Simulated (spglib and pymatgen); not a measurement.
MnAu in Pm-3m

Space group Pm-3m (No. 221); a = 3.208 Å, b = 3.208 Å, c = 3.208 Å, α = 90.00°, β = 90.00°, γ = 90.00°

```
atom  site  symmetry       x       y       z
----  ----  --------  ------  ------  ------
Mn      1b      m-3m  0.5000  0.5000  0.5000
Au      1a      m-3m  0.0000  0.0000  0.0000
```

The cell is strained by -3 % along [110]; perpendicular directions and fractional coordinates are kept.

What space group results, and how do the sites split?

Orthorhombic, point group mmm (order 8, from 48), Pearson symbol oS4. Geometry alone; nothing is said of energy. Sites in one of the equivalent settings:

Space group Cmmm (No. 65); a = 4.4004 Å, b = 4.5365 Å, c = 3.2078 Å, α = 90.00°, β = 90.00°, γ = 90.00°

```tsv
atom	site	symmetry	x	y	z
Mn	2c	mmm	0.0000	0.5000	0.5000
Au	2a	mmm	0.0000	0.0000	0.0000
```

Structure: Materials Project mp-12674, relaxed with DFT. By spglib and pymatgen, symprec 0.01 Å.
